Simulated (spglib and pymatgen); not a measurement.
```cif
data_B2Co3Lu
_chemical_formula_sum 'Lu1 Co3 B2'
_space_group_name_H-M_alt 'P6/mmm'
_space_group_IT_number 191
_space_group_name_Hall '-P 6 2'
_cell_length_a 4.91764
_cell_length_b 4.91764
_cell_length_c 2.96774
_cell_angle_alpha 90.000
_cell_angle_beta 90.000
_cell_angle_gamma 120.000
loop_
_atom_site_label
_atom_site_type_symbol
_atom_site_symmetry_multiplicity
_atom_site_Wyckoff_symbol
_atom_site_fract_x
_atom_site_fract_y
_atom_site_fract_z
_atom_site_occupancy
Lu1 Lu 1 a 0.00000 0.00000 0.00000 1
Co1 Co 3 g 0.50000 0.50000 0.50000 1
B1 B 2 c 0.33333 0.66667 0.00000 1
```

**Question.** Which lines does a powder of this crystal give with Cu Kα radiation (λ = 1.54184 Å)?

**Answer.** Simulated powder pattern, Cu Kα, λ = 1.54184 Å (kinematic, ideal powder, no thermal factors, no anomalous dispersion; the 30 strongest lines at most, above 1 %, up to 2θ = 90°):

| 2θ (°) | d (Å) | I/Imax (%) | hkl |
|---|---|---|---|
| 20.86 | 4.259 | 39 | (1 0 -1 0) |
| 36.54 | 2.459 | 16 | (1 1 -2 0) |
| 36.92 | 2.435 | 100 | (1 0 -1 1) |
| 42.45 | 2.129 | 80 | (2 0 -2 0) |
| 48.05 | 1.893 | 57 | (1 1 -2 1) |
| 57.23 | 1.610 | 6.8 | (2 1 -3 0) |
| 62.60 | 1.484 | 9.1 | (0002) |
| 65.78 | 1.420 | 3.1 | (3 0 -3 0) |
| 66.03 | 1.415 | 37 | (2 1 -3 1) |
| 66.76 | 1.401 | 4.4 | (1 0 -1 2) |
| 74.02 | 1.281 | 15 | (3 0 -3 1) |
| 74.72 | 1.270 | 4.5 | (1 1 -2 2) |
| 77.67 | 1.229 | 14 | (2 2 -4 0) |
| 78.58 | 1.217 | 25 | (2 0 -2 2) |
| 81.49 | 1.181 | 2.7 | (3 1 -4 0) |
| 89.25 | 1.097 | 17 | (3 1 -4 1) |
| 89.92 | 1.091 | 4.5 | (2 1 -3 2) |

The structure is the DFT-relaxed one (GGA, GGA+U or r2SCAN) of Materials Project entry mp-15709. (spglib and pymatgen; tolerance 0.01 Å.)
